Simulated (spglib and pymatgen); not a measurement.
Space group I4/mcm (No. 140); a = 5.9191 Å, b = 5.9191 Å, c = 4.9028 Å, α = 90.00°, β = 90.00°, γ = 90.00°

```
atom  site  symmetry       x       y       z
----  ----  --------  ------  ------  ------
Fe      4a       422  0.0000  0.0000  0.2500
Ge      8h      m.2m  0.1549  0.3451  0.0000
```

Question: Generate every atomic position in the conventional cell.

Answer: 12 atoms, in fractional coordinates:

```tsv
atom	x	y	z
Fe	0.0000	0.0000	0.2500
Fe	0.0000	0.0000	0.7500
Fe	0.5000	0.5000	0.2500
Fe	0.5000	0.5000	0.7500
Ge	0.1549	0.3451	0.0000
Ge	0.1549	0.6549	0.5000
Ge	0.3451	0.1549	0.5000
Ge	0.3451	0.8451	0.0000
Ge	0.6549	0.1549	0.0000
Ge	0.6549	0.8451	0.5000
Ge	0.8451	0.3451	0.5000
Ge	0.8451	0.6549	0.0000
```

The structure is the DFT-relaxed one (GGA, GGA+U or r2SCAN) of Materials Project entry mp-21117. Worked out with spglib and pymatgen to 0.01 Å.
